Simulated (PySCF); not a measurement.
Gas-phase reaction: 3 Si + 5 SiH4 = 4 Si2H5

Computed with PySCF (xtb for GFN2) and rigid-rotor harmonic-oscillator thermochemistry at 1 bar. † marks an energy on the PBE0/def2-TZVP geometry and frequencies; other levels use their own. MP2 and CCSD(T) freeze the core. 6-31G* has spherical d functions here. Open shells (unrestricted): Si (multiplicity 3), Si2H5 (multiplicity 2); the rest are closed-shell singlets. GFN2 has no spin-polarisation term. Spin-orbit splitting is ignored; it lowers the true energy and changes the entropy of Si. B3LYP is the form with VWN-RPA correlation. Si2H5: computed as isolated molecules; such fragments, hydroxides, amides, oligomers or adducts are transient or little studied in the gas. MP2 isn't extrapolated to the basis-set limit. CCSD(T) isn't extrapolated to the basis-set limit.

```tsv
level	ΔH°(298 K), kJ
B3LYP/6-31G*	___
B3LYP/def2-TZVP†	___
CCSD(T)/def2-SVP†	___
GFN2-xTB	-593
HF/6-31G*	-372
HF/def2-TZVP†	-396
MP2/def2-SVP†	___
PBE0/def2-QZVP†	-673
ωB97M-V/def2-TZVP†	-593
ωB97X-V/def2-TZVP†	-648
```

**Question.** Complete the blanks.

**Answer.** 
- B3LYP/6-31G*, ΔH°(298 K), kJ: -559
- B3LYP/def2-TZVP†, ΔH°(298 K), kJ: -574
- CCSD(T)/def2-SVP†, ΔH°(298 K), kJ: -495
- MP2/def2-SVP†, ΔH°(298 K), kJ: -524
